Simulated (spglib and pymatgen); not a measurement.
Simulated powder pattern, Co Kα, λ = 1.79026 Å (kinematic, ideal powder, no thermal factors, no anomalous dispersion; the 14 strongest lines at most, above 1 %, up to 2θ = 90°):

```csv
2θ (°),I/Imax (%)
18.39,40
29.22,57
32.11,33
32.20,64
43.96,44
44.03,100
48.05,42
49.98,38
50.09,36
50.15,37
58.95,25
59.04,26
59.10,25
60.60,20
```

Q: Pick the candidate that matches the pattern.
(A) TiSiOs, Ima2 (No. 46), a = 7.0968 Å, b = 11.1722 Å, c = 6.4741 Å, α = β = γ = 90.00°
(B) TiFeSi, Ima2 (No. 46), a = 6.9408 Å, b = 10.7469 Å, c = 6.2593 Å, α = β = γ = 90.00°
(C) TiV4Si3, I4/mcm (No. 140), a = b = 9.5400 Å, c = 4.7162 Å, α = β = γ = 90.00°
(D) Ti4Si7Ni4, I4/mmm (No. 139), a = b = 12.5005 Å, c = 4.9148 Å, α = β = γ = 90.00°

A: A, TiSiOs, Ima2 (No. 46), a = 7.0968 Å, b = 11.1722 Å, c = 6.4741 Å, α = β = γ = 90.00°

Other candidates: TiV4Si3, DFT-relaxed, Materials Project mp-1189475; TiFeSi, DFT-relaxed, Materials Project mp-8648; Ti4Si7Ni4, DFT-relaxed, Materials Project mp-18583.

Coordinates from mp-1105654 of the Materials Project (computed, not measured). Worked out with spglib and pymatgen to 0.01 Å.
